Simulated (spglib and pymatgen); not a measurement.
Space group P4/mmm (No. 123); a = 4.544 Å, b = 4.544 Å, c = 7.440 Å, α = 90.00°, β = 90.00°, γ = 90.00°

```
atom  site  symmetry       x       y       z
----  ----  --------  ------  ------  ------
Dy      1a     4/mmm  0.0000  0.0000  0.0000
In      1c     4/mmm  0.5000  0.5000  0.0000
In      4i      2mm.  0.0000  0.5000  0.3071
Co      1b     4/mmm  0.0000  0.0000  0.5000
```

Task: How many optical modes are there at Γ, of which symmetry, and which show in IR and Raman spectra?

Result: Point group 4/mmm, 7 atoms in the primitive cell, 21 modes. Γ = A1g + B1g + 2Eg + 4A2u + B2u + 5Eu. Acoustic: A2u + Eu. IR active: 3A2u + 4Eu. Raman active: A1g + B1g + 2Eg. Silent: B2u. (Labels as in phonopy's character tables, standard setting.)

Task: Which tensor components does the point group allow?

Result: 
```
Item                                                                                    Value
------------------------  -------------------------------------------------------------------
Point group                                                                             4/mmm
Centre of inversion                                                                       yes
Chiral (Sohncke) group                                                                     no
Spontaneous polarisation                                                            forbidden
Dielectric tensor                                       2 independent; non-zero ε11, ε22, ε33
Piezoelectric tensor                                                                 all zero
Elastic tensor            6 independent; non-zero C11, C12, C13, C22, C23, C33, C44, C55, C66
```

(Cartesian frame: a along x, b in the xy plane; Voigt indices.)

The structure is the DFT-relaxed one (GGA, GGA+U or r2SCAN) of Materials Project entry mp-1078142. Worked out with spglib and pymatgen to 0.01 Å.
